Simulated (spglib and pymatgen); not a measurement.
Simulated powder pattern, Co Kα, λ = 1.79026 Å (kinematic, ideal powder, no thermal factors, no anomalous dispersion; the 14 strongest lines at most, above 1 %, up to 2θ = 90°):

| 2θ (°) | I/Imax (%) |
|---|---|
| 28.51 | 18 |
| 38.20 | 45 |
| 42.32 | 100 |
| 42.98 | 54 |
| 43.83 | 35 |
| 46.34 | 34 |
| 47.35 | 72 |
| 50.30 | 24 |
| 52.57 | 16 |
| 53.31 | 16 |
| 68.42 | 18 |
| 76.34 | 16 |
| 76.94 | 20 |
| 78.31 | 17 |

To which candidate does the pattern belong?
A. TaOs3, P6₃/mmc (No. 194), a = b = 5.5813 Å, c = 4.4458 Å, α = β = 90.00°, γ = 120.00°
B. Ta3Si, P4₂/n, origin choice 1 (No. 86), a = b = 10.1744 Å, c = 5.1959 Å, α = β = γ = 90.00°
C. SiO2, I4/mmm (No. 139), a = b = 8.9441 Å, c = 5.2235 Å, α = β = γ = 90.00°
D. Ta3Ge, P4₂/n, origin choice 1 (No. 86), a = b = 10.2621 Å, c = 5.2536 Å, α = β = γ = 90.00°

B, Ta3Si, P4₂/n, origin choice 1 (No. 86), a = b = 10.1744 Å, c = 5.1959 Å, α = β = γ = 90.00°

Other candidates: SiO2, DFT-relaxed, Materials Project mp-1179454; TaOs3, DFT-relaxed, Materials Project mp-1187248; Ta3Ge, DFT-relaxed, Materials Project mp-639805.

Coordinates from mp-568646 of the Materials Project (computed, not measured). By spglib and pymatgen, symprec 0.01 Å.
